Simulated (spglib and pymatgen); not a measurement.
**NaDyO₂ in I4₁/amd**

Space group I4₁/amd, origin choice 1 (No. 141); a = 4.5848 Å, b = 4.5848 Å, c = 10.2515 Å, α = 90.00°, β = 90.00°, γ = 90.00°

| atom | site | symmetry | x | y | z |
|---|---|---|---|---|---|
| Na | 4a | -4m2 | 0.0000 | 0.0000 | 0.0000 |
| Dy | 4b | -4m2 | 0.0000 | 0.0000 | 0.5000 |
| O | 8e | 2mm. | 0.0000 | 0.0000 | 0.2777 |

**Question.** Expand the sites to the full conventional cell.

**Answer.** 16 atoms, in fractional coordinates:

```tsv
atom	x	y	z
Na	0.0000	0.0000	0.0000
Na	0.0000	0.5000	0.2500
Na	0.5000	0.0000	0.7500
Na	0.5000	0.5000	0.5000
Dy	0.0000	0.0000	0.5000
Dy	0.0000	0.5000	0.7500
Dy	0.5000	0.0000	0.2500
Dy	0.5000	0.5000	0.0000
O	0.0000	0.0000	0.2777
O	0.0000	0.0000	0.7223
O	0.0000	0.5000	0.5277
O	0.0000	0.5000	0.9723
O	0.5000	0.0000	0.0277
O	0.5000	0.0000	0.4723
O	0.5000	0.5000	0.2223
O	0.5000	0.5000	0.7777
```

The structure is the DFT-relaxed one (GGA, GGA+U or r2SCAN) of Materials Project entry mp-755883. Worked out with spglib and pymatgen to 0.01 Å.
